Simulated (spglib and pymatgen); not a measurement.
# NaFe$_{2}$PbF$_{9}$ in C2/c

```cif
data_F36Fe8Na4Pb4
_chemical_formula_sum 'Na4 Fe8 Pb4 F36'
_space_group_name_H-M_alt 'C2/c'
_space_group_IT_number 15
_space_group_name_Hall '-C 2yc'
_cell_length_a 7.43748
_cell_length_b 12.55767
_cell_length_c 7.74486
_cell_angle_alpha 90.000
_cell_angle_beta 93.347
_cell_angle_gamma 90.000
loop_
_space_group_symop_operation_xyz
  'x, y, z'
  '-x, -y, -z'
  '-x, y, -z+1/2'
  'x, -y, z+1/2'
  'x+1/2, y+1/2, z'
  '-x+1/2, -y+1/2, -z'
  '-x+1/2, y+1/2, -z+1/2'
  'x+1/2, -y+1/2, z+1/2'
loop_
_atom_site_label
_atom_site_type_symbol
_atom_site_symmetry_multiplicity
_atom_site_Wyckoff_symbol
_atom_site_fract_x
_atom_site_fract_y
_atom_site_fract_z
_atom_site_occupancy
Na1 Na 4 c 0.25000 0.25000 0.00000 1
Fe1 Fe 4 a 0.00000 0.00000 0.00000 1
Fe2 Fe 4 d 0.25000 0.25000 0.50000 1
Pb1 Pb 4 e 0.00000 0.47330 0.25000 1
F1 F 8 f 0.04170 0.15180 0.46160 1
F2 F 4 e 0.00000 0.02540 0.75000 1
F3 F 8 f 0.20390 0.30970 0.26990 1
F4 F 8 f 0.07760 0.64670 0.07850 1
F5 F 8 f 0.25330 0.03810 0.02370 1
```

How many optical modes are there at Γ, of which symmetry, and which show in IR and Raman spectra?

Point group 2/m, 26 atoms in the primitive cell, 78 modes. Γ = 14Ag + 16Bg + 23Au + 25Bu. Acoustic: Au + 2Bu. IR active: 22Au + 23Bu. Raman active: 14Ag + 16Bg. Silent: none. (Labels as in phonopy's character tables, standard setting.)

Coordinates from mp-1210072 of the Materials Project (computed, not measured). Worked out with spglib and pymatgen to 0.01 Å.
